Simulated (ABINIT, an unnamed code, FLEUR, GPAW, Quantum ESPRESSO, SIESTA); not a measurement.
## One structure in several programs: Be3Fe (P1, 4 atoms in the cell)

Self-consistent single point.

```xyz
4
Lattice="3.2390 0.0000 0.0000 0.0000 3.2390 0.0000 0.0000 0.0000 3.2390" Properties=species:S:1:pos:R:3 pbc="T T T"
Be     0.0205     1.6179     1.6175
Be     1.5949     0.0213     1.6294
Be     1.6046     1.6219    -0.0210
Fe     0.0190    -0.0221     0.0131
```
Moments meant for the start (each program seeds them in its own way; μB, in the order of the atoms Be Be Be Fe): 0.0 0.0 0.0 4.0.

All programs got the same cell, k-point mesh and kind of occupations, and the same starting moments (in the unnamed code's words: kpoints.mp_grid.grid = 6 6 6; magnetization.spin_polarized = true; scf.occupations.method = gaussian; scf.occupations.width = 0.2 eV); potentials, basis and cutoffs are each program's usual ones.

```json
[
 {"code": "GPAW", "model": "PBEsol, GPAW PAW datasets PBEsol (made by gpaw-setup)", "pressure (GPa)": "-2.19", "largest force (eV/Å)": "0.587", "size of the net moment (μB/atom)": "0.39", "k-points": "112", "cutoff": "800 eV"},
 {"code": "SIESTA", "model": "GGA PBEsol, numerical atomic orbitals TZP, PseudoDojo PBEsol standard norm-conserving potentials (rewritten from UPF to PSML)", "pressure (GPa)": "-6.12", "largest force (eV/Å)": "0.623", "size of the net moment (μB/atom)": "0.41", "k-points": "132", "cutoff": "grid 350 Ry"},
 {"code": "unnamed code", "model": "PBEsol, PAW files made with PBE", "pressure (GPa)": "-2.90", "largest force (eV/Å)": "0.577", "size of the net moment (μB/atom)": "0.39", "k-points": "112", "cutoff": "default"},
 {"code": "ABINIT", "model": "PBEsol, PAW (JTH v2.0 PBE PAW, files made for PBE)", "pressure (GPa)": "-3.50", "largest force (eV/Å)": "0.580", "size of the net moment (μB/atom)": "0.39", "k-points": "112", "cutoff": "30 Ha"},
 {"code": "FLEUR", "model": "PBEsol, all-electron FLAPW (FLEUR), scalar-relativistic valence", "pressure (GPa)": "–", "largest force (eV/Å)": "0.577", "size of the net moment (μB/atom)": "0.39", "k-points": "112", "cutoff": "Kmax 4.1 1/bohr"},
 {"code": "Quantum ESPRESSO", "model": "PBEsol, PSlibrary ultrasoft (PBE) pseudopotentials", "pressure (GPa)": "-3.42", "largest force (eV/Å)": "0.579", "size of the net moment (μB/atom)": "0.38", "k-points": "112", "cutoff": "55 Ry"}
]
```

Size of the force on each atom (eV/Å): Sizes of forces hide their directions.

| code | Be1 | Be2 | Be3 | Fe4 |
|---|---|---|---|---|
| GPAW | 0.205 | 0.420 | 0.347 | 0.587 |
| SIESTA | 0.245 | 0.475 | 0.395 | 0.623 |
| unnamed code | 0.203 | 0.415 | 0.343 | 0.577 |
| ABINIT | 0.203 | 0.417 | 0.345 | 0.580 |
| FLEUR | 0.204 | 0.418 | 0.346 | 0.577 |
| Quantum ESPRESSO | 0.199 | 0.413 | 0.341 | 0.579 |

A dash marks a value that a program does not give, or that is left out as unsure.

The spread over the programs that give each value: pressure within 3.93 GPa; largest force within 0.046 eV/Å; size of the net moment within 0.03 μB/atom.

The starting cell comes from a database of computed structures (which also holds hypothetical and non-ambient phases and stackings), without a prior relaxation at this level. Its atoms were displaced at random from the sites of space group no. 221. On the unnamed code's run: With one magnetic atom in the cell only a parallel order is possible.

Question: Why do the programs differ, and what cannot be compared?

Answer: Differences of this kind can come from the potentials, where these differ, and from what each basis and cutoff leave unconverged. The valence holds different numbers of electrons (GPAW 14, SIESTA 28, the unnamed code 22, ABINIT 28, FLEUR 22, Quantum ESPRESSO 14). The zero of total energies and Fermi levels follows the potentials and each program's conventions, so they are not compared here. SIESTA uses small atom-centred bases, whose incompleteness enters pressures, forces and empty levels differently from a plane-wave cutoff. FLEUR treats all electrons, but the usual bases taken here (sphere radii, linearisation, local orbitals, empty states) were not tested for convergence, so the values are no reference for the others. The unnamed code's pressure is given at a fixed set of plane waves, as the other plane-wave codes print theirs; with its correction for the finite basis it is -2.84 GPa. Site moments depend on each program's spheres or projections; the total moment of the cell does not. The programs reduce the same mesh by symmetry to different extents, which changes the work and not the result. In the pressure, SIESTA (by 2.96) lies more than 1 GPa from the median of the plane-wave programs.

Keys are those of the unnamed code.
